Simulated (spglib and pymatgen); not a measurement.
**SrGeAu3: a form to analyse**

```cif
data_Au6Ge2Sr2
_chemical_formula_sum 'Sr2 Ge2 Au6'
_space_group_name_H-M_alt 'P4/nmm :1'
_space_group_IT_number 129
_space_group_name_Hall 'P 4ab 2ab -1ab'
_cell_length_a 6.28212
_cell_length_b 6.28212
_cell_length_c 5.60322
_cell_angle_alpha 90.000
_cell_angle_beta 90.000
_cell_angle_gamma 90.000
loop_
_space_group_symop_operation_xyz
  'x, y, z'
  '-y+1/2, x+1/2, z'
  '-x, -y, z'
  'y+1/2, -x+1/2, z'
  'x+1/2, -y+1/2, -z'
  '-y, -x, -z'
  '-x+1/2, y+1/2, -z'
  'y, x, -z'
  '-x+1/2, -y+1/2, -z'
  'y, -x, -z'
  'x+1/2, y+1/2, -z'
  '-y, x, -z'
  '-x, y, z'
  'y+1/2, x+1/2, z'
  'x, -y, z'
  '-y+1/2, -x+1/2, z'
loop_
_atom_site_label
_atom_site_type_symbol
_atom_site_symmetry_multiplicity
_atom_site_Wyckoff_symbol
_atom_site_fract_x
_atom_site_fract_y
_atom_site_fract_z
_atom_site_occupancy
Sr1 Sr 2 a 0.00000 0.00000 0.00000 1
Ge1 Ge 2 c 0.00000 0.50000 0.26664 1
Au1 Au 4 e 0.25000 0.25000 0.50000 1
Au2 Au 2 c 0.50000 0.00000 0.17437 1
```

Q: Compute the powder pattern for Cu Kα radiation (λ = 1.54184 Å).

A: Simulated powder pattern, Cu Kα, λ = 1.54184 Å (kinematic, ideal powder, no thermal factors, no anomalous dispersion; the 30 strongest lines at most, above 1 %, up to 2θ = 90°):

```
2θ (°)  d (Å)  I/Imax (%)    hkl
------  -----  ----------  -----
15.82   5.603          21  (001)
19.99   4.442          18  (110)
21.25   4.182         8.8  (101)
31.94   2.802         7.2  (002)
32.68   2.740         100  (201)
35.07   2.559         8.1  (102)
35.75   2.511         5.0  (211)
37.97   2.370          16  (112)
40.62   2.221          50  (220)
43.27   2.091          36  (202)
43.85   2.065         7.1  (221)
45.67   1.987         4.3  (310)
45.74   1.984         7.8  (212)
48.76   1.868         6.0  (003)
52.58   1.740         7.2  (222)
53.20   1.722         5.4  (113)
56.81   1.621         9.9  (312)
57.40   1.605         6.1  (203)
58.80   1.571          17  (400)
62.81   1.480         3.1  (322)
65.27   1.429          10  (223)
68.49   1.370         3.3  (402)
68.91   1.363          24  (421)
69.02   1.361         5.0  (313)
75.75   1.256          14  (422)
79.78   1.202         6.0  (403)
81.18   1.185         5.7  (224)
86.25   1.128         3.1  (512)
86.74   1.123         4.0  (423)
87.93   1.111         5.8  (440)
```

Coordinates from mp-1078860 of the Materials Project (computed, not measured). By spglib and pymatgen, symprec 0.01 Å.
